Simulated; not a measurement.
A self-consistent single point of CuZn (P4mm, 2 atoms in the cell) with the unnamed code.

Method: PBE (plane waves, PAW; the unnamed code).

```
CELL_PARAMETERS angstrom
      2.94115     0.00000     0.00000
      0.00000     2.94115     0.00000
      0.00000     0.00000     2.94115
ATOMIC_POSITIONS crystal
  Zn 0.50000 0.50000 0.51700
  Cu 0.00000 0.00000 0.00000
```

Reference input (self-consistent single point, DFT, PBE, plane waves, default PAW files): basis.ecutwfc = 420 eV; kpoints.mp_grid.grid = 11 11 11; hamiltonian.xc = pbe; hamiltonian.pseudopotentials = {kind: paw} (the program's default PAW files); scf.occupations.method = gaussian; scf.occupations.width = 0.1 eV. This run's input differs from it in these lines:

Input for the unnamed code:
```diff
@@ -12,3 +12,3 @@
 kpoints:
-  mp_grid: { grid: [11, 11, 11] }
+  mp_grid: { grid: [10, 10, 10] }
 hamiltonian:
@@ -17,3 +17,3 @@
 scf:
-  occupations: { method: gaussian, width: 0.1 }
+  occupations: { method: gaussian, width: 0.02 }
 output:
```

Log, with long lists cut:

```
SCF iter   1: F=—  HF=-9944.367628 eV  |F-HF|=—  |Δ(HF+E_count)|=         —  Δρ=2.21e-3  dr2=7.33e-4  ethr=1.77e-3  ⟨swp⟩=5.8  Hψ=10973  notcnv=0
all-band conjugate gradients solve this SCF's bands
preconditioner: auto → none
SCF iter   2: F=—  HF=-9944.368198 eV  |F-HF|=—  |Δ(HF+E_count)|=   5.71e-4  Δρ=4.89e-4  dr2=2.04e-5  ethr=2.37e-6  ⟨swp⟩=2.1  Hψ=5698  notcnv=0  defer=21
   [... lines left out ...]
SCF iter   4: F=—  HF=-9944.368202 eV  |F-HF|=—  |Δ(HF+E_count)|=   7.86e-6  Δρ=5.57e-5  dr2=4.23e-7  ethr=3.32e-8  ⟨swp⟩=2.0  Hψ=3548  notcnv=0  defer=21
iter 5 did not close the SCF: its close was put off for the readings that it lacked (scf_convergence_deferred on its scf_iter line)
SCF iter   5: F=-9944.368202 eV  HF=-9944.368202 eV  |F-HF|=2.09e-8  |Δ(HF+E_count)|=   2.48e-7  Δρ=9.25e-6  dr2=2.23e-8  ethr=1.36e-9  ⟨swp⟩=2.0  Hψ=3528  notcnv=0  defer=21
SCF iter   6: F=-9944.368202 eV  HF=-9944.368202 eV  |F-HF|=2.31e-9  |Δ(HF+E_count)|=   5.64e-9  Δρ=4.26e-6  dr2=4.65e-9  ethr=7.18e-11  ⟨swp⟩=3.9  Hψ=10139  notcnv=0
SCF 1 converged in 6 iterations: F = -9944.368202 eV  dr2 = 4.65e-9
Free energy (F): -9944.368202 eV
Internal energy: -9944.368027 eV  (E = F + TS)
E sigma→0 (E₀):  -9944.368114 eV
Entropy (-TS):   -0.000175 eV (-0.088 meV/atom)
Fermi energy:    14.657842 eV
--- Forces (eV/Å), atoms counted from 1 ---
  atom   1  Zn     0.00000000     0.00000000    -0.24835287
  atom   2  Cu    -0.00000000     0.00000000     0.24834127
--- Stress (GPa, compression-positive) ---
        3.055668       0.000000       0.000000
        0.000000       3.055668       0.000000
        0.000000       0.000000       2.837588
  P = ⅓ Tr σ = 2.9830 GPa (29.830 kbar)
  The stress holds the Pulay correction. Without it, at fixed plane waves, as pw.x and ABINIT print it: P = 2.8361 GPa
```

The run converged in 6 iterations. Against the reference run the free energy rises by 5.9 meV/atom, the pressure goes from 2.80 to 2.98 GPa and the largest force hardly changes (0.247 to 0.248 eV/Å).

The starting cell has typed, rounded lattice constants, without a prior relaxation at this level. Its lattice was rescaled by up to half a per cent. One atom was moved a little off its site on purpose. Spin polarisation is off. The unnamed code's pressure includes its estimate of the finite-basis (Pulay) stress.
